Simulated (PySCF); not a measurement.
Gas-phase reaction: 3 GaOH + GaH3 → 3 GaH + Ga(OH)3

Energies from PySCF (xtb for GFN2), thermal terms from the rigid-rotor harmonic-oscillator model, ideal gas at 1 bar. † marks an energy on the PBE0/def2-TZVP geometry and frequencies; other levels use their own. MP2 and CCSD(T) freeze the core. 6-31G* has spherical d functions here. All species are closed-shell singlets. B3LYP is the form with VWN-RPA correlation. Ga: all electrons, no relativistic terms. GaOH, GaH3, GaH, Ga(OH)3: computed as isolated molecules; such fragments, hydroxides, amides, oligomers or adducts are transient or little studied in the gas. MP2 isn't extrapolated to the basis-set limit. CCSD(T) isn't extrapolated to the basis-set limit. Warning, point group unlike the PBE0 one: GaOH (GFN2-xTB).

```csv
level,"ΔH°(298 K), kJ"
B3LYP/def2-TZVP†,226
CCSD(T)/def2-SVP†,___
CCSD(T)/def2-TZVPP†,203
GFN2-xTB,___
HF/6-31G*,179
HF/def2-TZVP†,179
MP2/def2-SVP†,205
PBE0/def2-SVP†,___
PBE0/def2-TZVP,218
r2SCAN/def2-TZVP†,___
ωB97X-V/def2-TZVP†,218
```

**Question.** What belongs in the gaps?

**Answer.** 
- CCSD(T)/def2-SVP†, ΔH°(298 K), kJ: 192
- GFN2-xTB, ΔH°(298 K), kJ: 396
- PBE0/def2-SVP†, ΔH°(298 K), kJ: 215
- r2SCAN/def2-TZVP†, ΔH°(298 K), kJ: 233
